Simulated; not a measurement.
# Ag2Br (built on the sites of a database entry of Ag2F): following an unstable mode

Aim: this structure of Ag2Br (built on the sites of a database entry of Ag2F) is to be tested for unstable modes, and one is followed downhill.

Method: DFT RPBE, scalar-relativistic, plane waves, PAW.

Most raw output is cut from this account.

The structure was built from a prototype and need not be the compound's stable phase.

## 1. Starting point

The structure is trigonal, space group P-3m1 (No. 164). The conventional cell has a = 3.669 Å, b = 3.669 Å, c = 6.160 Å, α = 90.00°, β = 90.00°, γ = 120.00°. Ag has 3 Ag at 2.90 Å and 3 Br at 2.97 Å nearest. Nearest to Br lie 6 Ag at 2.97 Å. Farther neighbours and most contacts between anions are not listed.

As a file:

```cif
data_structure
_symmetry_space_group_name_H-M 'P-3m1'
_symmetry_Int_Tables_number 164
_cell_length_a 3.6690
_cell_length_b 3.6690
_cell_length_c 6.1604
_cell_angle_alpha 90.000
_cell_angle_beta 90.000
_cell_angle_gamma 120.000
_cell_volume 71.82
loop_
_atom_site_label
_atom_site_type_symbol
_atom_site_symmetry_multiplicity
_atom_site_Wyckoff_symbol
_atom_site_fract_x
_atom_site_fract_y
_atom_site_fract_z
_atom_site_occupancy
Ag1 Ag 2 d 0.66667 0.33333 0.33885 1
Br1 Br 1 a 0.00000 0.00000 0.00000 1
```

## 2. Phonons on a q mesh

The cell comes from relaxations at this level that are not shown. The mesh has a single point along some directions, so zone-edge points there are not solved. Linear response on a 3×3×1 q mesh gives force constants as far as a supercell of that size would.

input.yaml reads:

```yaml
crystal:
  lattice:
    - [3.6689637021, -3.3549e-06, 0.0]
    - [-1.8344789456, 3.177417449, 0.0]
    - [0.0, 0.0, 6.1603525706]
  atoms:
    - { symbol: Ag, position: [0.6666666667, 0.3333333333, 0.3388493192] }
    - { symbol: Ag, position: [0.3333333333, 0.6666666667, 0.6611506808] }
    - { symbol: Br, position: [0.0, 0.0, 0.0] }
kpoints:
  mp_grid: { grid: [12, 12, 6] }
hamiltonian:
  xc: rpbe
scf:
  occupations: { method: methfessel_paxton, width: 0.15 }
output:
  eigenvalues: true
phonons:
  method: dfpt
  qmesh: [3, 3, 1]
  temperatures: { t_max: 1000, t_step: 50 }
  qpath:
    path:
      - [[0.0, 0.0, 0.0], [0.5, 0.0, 0.0], [0.33333333, 0.33333333, 0.0], [0.0, 0.0, 0.0], [0.0, 0.0, 0.5], [0.5, 0.0, 0.5], [0.33333333, 0.33333333, 0.5], [0.0, 0.0, 0.5]]
      - [[0.5, 0.0, 0.5], [0.5, 0.0, 0.0]]
      - [[0.33333333, 0.33333333, 0.5], [0.33333333, 0.33333333, 0.0]]
    npoints: 10
```

On the command line:

```sh
dft run input.yaml --threads 8 --pin off --max-ram 14336MiB --backend cpu --events-out ev --progress --plain --runs-dir out
```

Elapsed: 2.8 min, on 8 threads of Arm Neoverse V2, shared host; peak memory 3.4 GiB; 21 min of CPU time.

Numbers from this step:

- volume per atom: 23.94 Å³
- gap on the k-mesh: 0 eV
- sum-rule residual before enforcement: 5.04e-5 eV/Å²
- point group: -3m
- highest optical mode at the zone centre (no LO-TO term): 129.0 cm⁻¹
- lowest optical zone-centre mode: 36.09 cm⁻¹
- lowest mode on the q mesh (acoustic modes at Γ apart): -41.48 cm⁻¹
- highest frequency at a solved wavevector (no LO-TO term at Γ): 129.0 cm⁻¹

Frequencies (cm⁻¹) solved at each irreducible wavevector; negative means imaginary. Frequencies by wavevector, by row:

| q in reciprocal lattice units | star | mode 1 | mode 2 | mode 3 | mode 4 | mode 5 | mode 6 | mode 7 | mode 8 | mode 9 |
| --- | --- | --- | --- | --- | --- | --- | --- | --- | --- | --- |
| 0 0 0 | 1 | 0 | 0 | 0 | 36.1 | 36.1 | 80.9 | 80.9 | 89.3 | 129 |
| 0 0.3333 0 | 6 | -25.6 | 23.2 | 31.8 | 46.7 | 60.4 | 79.5 | 89.8 | 105.2 | 117.1 |
| 0.3333 0.3333 0 | 2 | -41.5 | 18.7 | 18.7 | 25.3 | 78.5 | 92.2 | 92.2 | 111.5 | 111.5 |

Symmetry leaves 3 wavevectors to solve. The lowest mode among them, the acoustic zeros apart, lies at q = (0.333, 0.333, 0) and is imaginary, 41.5i cm⁻¹, so the energy falls along it.

## 3. The mode frozen in, largest atomic shift 0 Å

The mode followed lies at q = (0.333, 0.333, 0) with frequency 41.5i cm⁻¹, the softest among the wavevectors solved. At small amplitude the distorted cell has space group no. 147 by a symmetry search on the positions. The undistorted cell that holds it gives the zero of energy on the same k mesh.

System of this step: Ag2Br (built on the sites of a database entry of Ag2F). Symmetry: P-3m1, No. 164, trigonal system. Conventional cell: a = 3.669 Å, b = 3.669 Å, c = 6.160 Å, α = 90.00°, β = 90.00°, γ = 120.00°. Nearest to Ag lie 3 Ag at 2.90 Å and 3 Br at 2.97 Å. Br has 6 Ag at 2.97 Å nearest. Farther neighbours and most contacts between anions are not listed.

input.yaml reads:

```yaml
crystal:
  lattice:
    - [0.0, 0.0, 6.1603525706]
    - [5.5034484585, 3.1774107391, 0.0]
    - [5.8109e-06, 6.3548315431, 0.0]
  atoms:
    - { symbol: Ag, position: [0.3388493192, 0.3333333333, 0.0] }
    - { symbol: Ag, position: [0.3388493192, 0.6666666667, 0.3333333333] }
    - { symbol: Ag, position: [0.3388493192, 0.0, 0.6666666667] }
    - { symbol: Ag, position: [0.6611506808, 0.0, 0.3333333333] }
    - { symbol: Ag, position: [0.6611506808, 0.3333333333, 0.6666666667] }
    - { symbol: Ag, position: [0.6611506808, 0.6666666667, 1.0] }
    - { symbol: Br, position: [0.0, 0.3333333333, 0.3333333333] }
    - { symbol: Br, position: [0.0, 0.6666666667, 0.6666666667] }
    - { symbol: Br, position: [0.0, 0.0, 1.0] }
kpoints:
  mp_grid: { grid: [6, 6, 6] }
hamiltonian:
  xc: rpbe
scf:
  occupations: { method: methfessel_paxton, width: 0.15 }
output:
  forces: true
  stress: true
  eigenvalues: true
```

Elapsed: 3.9 s, on 8 threads; peak memory 1.2 GiB; 28 s of CPU time.

This run has no spin polarisation although its electron count is odd.

This step gave:

- pressure: -0.02621 GPa
- energy from the undistorted cell: 0 meV/atom

## 4. The mode frozen in, largest atomic shift 0.32 Å

The atoms are moved along the unstable eigenvector, the largest shift by 0.32 Å, with the cell fixed.

input.yaml reads:

```yaml
crystal:
  lattice:
    - [0.0, 0.0, 6.1603525706]
    - [5.5034484585, 3.1774107391, 0.0]
    - [5.8109e-06, 6.3548315431, 0.0]
  atoms:
    - { symbol: Ag, position: [0.3388492859, 0.3477773033, -0.007222161] }
    - { symbol: Ag, position: [0.3388493525, 0.6594447676, 0.3477773033] }
    - { symbol: Ag, position: [0.3388493192, -0.0072223329, 0.6594445957] }
    - { symbol: Ag, position: [0.6611506475, 0.007222161, 0.3188893634] }
    - { symbol: Ag, position: [0.6611507141, 0.3188893633, 0.6738885657] }
    - { symbol: Ag, position: [0.6611506808, 0.6738895236, 1.007221547] }
    - { symbol: Br, position: [6.281e-07, 0.3333333333, 0.3333333333] }
    - { symbol: Br, position: [-0.0519438226, 0.6666664772, 0.6666668561] }
    - { symbol: Br, position: [0.0519450788, 1.895e-07, 0.9999998105] }
kpoints:
  mp_grid: { grid: [6, 6, 6] }
hamiltonian:
  xc: rpbe
scf:
  occupations: { method: methfessel_paxton, width: 0.15 }
output:
  forces: true
  stress: true
  eigenvalues: true
```

Elapsed: 4.5 s, on 8 threads; peak memory 1.2 GiB; 34 s of CPU time.

Numbers from this step:

```yaml
pressure: 0.3258 GPa
energy_from_the_undistorted_cell: -3.507 meV/atom
```

The energy, extrapolated to zero smearing, is -3.51 meV/atom against the undistorted cell.

The run ends at a pressure of 0.33 GPa, with forces up to 0.12 eV/Å.

## 5. Energy along the mode, all amplitudes (two of the runs are shown above)

An imaginary frequency means negative curvature, so the energy should fall and then rise again as anharmonic terms take over.

Numbers from this step:

```yaml
depth_at_the_lowest_point_sampled: 3.507 meV/atom
largest_atomic_shift_at_that_point: 0.32 Å
```

Table of energy from the parent by largest atomic shift:

| largest atomic shift (Å) | energy from the parent (meV/atom) |
| --- | --- |
| 0.000 | 0 |
| 0.040 | -0.114 |
| 0.080 | -0.442 |
| 0.140 | -1.24 |
| 0.220 | -2.52 |
| 0.320 | -3.51 |
| 0.450 | -1.70 |
| 0.600 | 7.33 |

Displacement at unit largest shift by atom:

| atom | x (Å) | y (Å) | z (Å) | size |
| --- | --- | --- | --- | --- |
| Ag1 | 0.25 | 0.00 | 0.00 | 0.25 |
| Ag2 | -0.12 | 0.21 | 0.00 | 0.25 |
| Ag3 | -0.12 | -0.21 | 0.00 | 0.25 |
| Ag4 | 0.12 | -0.21 | 0.00 | 0.25 |
| Ag5 | -0.25 | 0.00 | 0.00 | 0.25 |
| Ag6 | 0.12 | 0.21 | 0.00 | 0.25 |
| Br7 | 0.00 | 0.00 | 0.00 | 0.00 |
| Br8 | 0.00 | 0.00 | -1.00 | 1.00 |
| Br9 | 0.00 | 0.00 | 1.00 | 1.00 |

The lowest of the steps tried is at 0.32 Å, 3.51 meV/atom below the parent; the bottom of the well need not coincide with a step.

## 6. Relaxation from the frozen mode

Starting from the lowest point found, all atoms and the cell are let go, so that strain and other modes of the same symmetry can join in.

Edit input.yaml of step 4 so:

```diff
@@ -25 +25,6 @@
   eigenvalues: true
+relax:
+  adjacent_minimum: "off"
+  f_tol: 0.002
+  max_steps: 120
+  cell: { stress_tol: 0.03 }
```

It took 45 s on 8 threads; peak memory 1.3 GiB; 5.8 min of CPU time.

Relaxation path:

| step | energy less that of the first step (eV) | largest force component (eV/Å) | pressure (GPa) | volume (Å³) |
| --- | --- | --- | --- | --- |
| 1 | 0.0000 | 0.0894 | 0.33 | 215.45 |
| 2 | -0.0385 | 0.0570 | -0.10 | 215.81 |
| 3 | -0.0981 | 0.0985 | -0.80 | 216.02 |
| 4 | -0.0923 | 0.1537 | 0.33 | 210.60 |
| 5 | -0.1134 | 0.0407 | -0.32 | 213.65 |
| 6 | -0.1208 | 0.0077 | 0.01 | 212.36 |
| 7 | -0.1213 | 0.0013 | 0.02 | 212.41 |
| 8* | -0.1203 | 0.0013 | 0.02 | 212.41 |

Relaxation steps marked * repeat the geometry before them on a plane-wave basis chosen anew for their cell, so energy and pressure can jump there. Relaxation step 4 was tried and not accepted.

Forces are held to the 6 operations that the run works with; a distortion that breaks them can't arise in this run.

| cell as run | before | after | change |
| --- | --- | --- | --- |
| a (Å) | 6.160 | 6.242 | +1.3 % |
| b (Å) | 6.355 | 6.269 | -1.4 % |
| c (Å) | 6.355 | 6.269 | -1.4 % |
| volume (Å³/atom) | 23.94 | 23.60 | -1.4 % |

The atoms that moved most (Å, as changes of fractional coordinates times the final cell):

| atom | dx | dy | dz | length |
| --- | --- | --- | --- | --- |
| Ag4 | 0.108 | -0.248 | 0.004 | 0.270 |
| Ag1 | 0.269 | -0.031 | -0.004 | 0.270 |
| Ag5 | -0.269 | 0.031 | 0.004 | 0.270 |
| Ag2 | -0.108 | 0.248 | -0.004 | 0.270 |
| Ag3 | -0.161 | -0.217 | -0.004 | 0.270 |
| Ag6 | 0.161 | 0.217 | 0.004 | 0.270 |
| Br8 | 0.000 | 0.000 | -0.199 | 0.199 |
| Br9 | 0.000 | 0.000 | 0.199 | 0.199 |

Final coordinates:

```
Ag Br
1.0
     0.00000    0.00000    6.24163
     5.42874    3.13428    0.00000
     0.00001    6.26857    0.00000
Ag Br
6 3
Direct
  0.33821 0.39725 0.96314
  0.33821 0.63960 0.39725
  0.33821 0.96314 0.63960
  0.66179 0.02706 0.26941
  0.66179 0.26941 0.70352
  0.66179 0.70352 0.02706
  0.00000 0.33333 0.33333
  0.91621 0.66667 0.66667
  0.08379 0.00000 0.00000
```

Numbers from this step:

* pressure: 0.01924 GPa
* volume per atom: 23.60 Å³

The distorted start has space group P-3; the relaxation ends in P-3.

## 7. Outcome

| Property | Result |
| --- | --- |
| unstable mode of the parent | q = (0.333, 0.333, 0), 42i cm⁻¹ |
| depth at the lowest point sampled | 3.51 meV/atom |
| largest atomic shift at that point | 0.32 Å |
| space group reached (within 0.01 Å) | P-3 |
| energy gained over the parent (first relaxation, on the mesh of the frozen mode) | 16.8 meV/atom |
| volume per atom, phase reached | 23.6 Å³ |

What this shows: Along this mode the structure falls into P-3, 16.8 meV/atom below the parent. At the parent's cell the well is 3.507 meV/atom deep on the steps tried, with its lowest point at a shift of 0.32 Å. Relaxing atoms and cell changes the gain by +13.32 meV/atom against the lowest step (energies at zero smearing). Most of the total comes from this relaxation. The modes of the phase reached were not computed on this path. Of the 2 patterns followed to their end from this parent, this one ends 81.0 meV/atom above the lowest, C2/m. Each path keeps the symmetry of its pattern, so a lower phase may lie along a pattern not tried. The q mesh is too sparse to interpolate, so only the solved wavevectors are given. With no gap, or one that is small against the smearing, the frequencies hang on the k mesh and the smearing, most of all near Kohn anomalies. The phonon runs are without spin polarisation, although the cell has an odd electron count. A phonon run warned that its eigensolver left some bands unconverged in a pass. The starting cell was built on a prototype and not taken from a measurement, so the phase need not exist.

[Logs are printed without paths, hosts, clocks, repeated set-up lines and the standing remarks that a program may print on its own settings, such as how far it seeks lower states.]

[Hosts, paths, dates, database ids (printed as entryN), source tags and the programs' standing remarks are cut or masked in the printed files.]
